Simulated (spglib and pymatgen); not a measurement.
Total pair distribution g(r) of the ideal crystal, all pairs weighted alike, broadened by a Gaussian of σ = 0.08 Å:

| r (Å) | g(r) |
|---|---|
| 1.2 | 0.00 |
| 1.3 | 0.06 |
| 1.4 | 1.00 |
| 1.5 | 3.36 |
| 1.6 | 2.38 |
| 1.7 | 0.36 |
| 1.8 | 0.01 |
| 1.9 | 0.00 |
| 2.0 | 0.00 |
| 2.1 | 0.00 |
| 2.2 | 0.04 |
| 2.3 | 0.66 |
| 2.4 | 2.42 |
| 2.5 | 3.27 |
| 2.6 | 2.62 |
| 2.7 | 1.17 |
| 2.8 | 0.36 |
| 2.9 | 0.31 |
| 3.0 | 0.47 |
| 3.1 | 0.30 |
| 3.2 | 0.51 |
| 3.3 | 0.80 |
| 3.4 | 0.80 |
| 3.5 | 0.77 |
| 3.6 | 1.11 |
| 3.7 | 1.36 |
| 3.8 | 1.04 |
| 3.9 | 0.99 |
| 4.0 | 1.10 |
| 4.1 | 1.58 |
| 4.2 | 2.19 |
| 4.3 | 1.86 |
| 4.4 | 1.06 |
| 4.5 | 0.56 |
| 4.6 | 0.31 |
| 4.7 | 0.40 |
| 4.8 | 0.72 |
| 4.9 | 0.82 |
| 5.0 | 0.91 |
| 5.1 | 0.87 |
| 5.2 | 0.62 |
| 5.3 | 0.56 |
| 5.4 | 0.84 |
| 5.5 | 0.74 |
| 5.6 | 1.29 |
| 5.7 | 1.35 |
| 5.8 | 0.84 |
| 5.9 | 0.70 |
| 6.0 | 0.99 |

Problem. To which candidate does the pair distribution belong?
A. FePO4, P3₁21 (No. 152), a = b = 5.0492 Å, c = 11.2724 Å, α = β = 90.00°, γ = 120.00°
B. CePO4, P6₄22 (No. 181), a = b = 7.1443 Å, c = 6.4398 Å, α = β = 90.00°, γ = 120.00°
C. Ce(P3Ru)4, Im-3 (No. 204), a = b = c = 8.0553 Å, α = β = γ = 90.00°
D. CePO4, P2₁/c (No. 14), a = 6.4054 Å, b = 7.1544 Å, c = 8.8306 Å, α = γ = 90.00°, β = 128.64°

Solution. B, CePO4, P6₄22 (No. 181), a = b = 7.1443 Å, c = 6.4398 Å, α = β = 90.00°, γ = 120.00°

Other candidates: FePO4, DFT-relaxed, Materials Project mp-19109; Ce(P3Ru)4, DFT-relaxed, Materials Project mp-10069; CePO4, DFT-relaxed, Materials Project mp-22098.

Coordinates from mp-557624 of the Materials Project (computed, not measured). (spglib and pymatgen; tolerance 0.01 Å.)
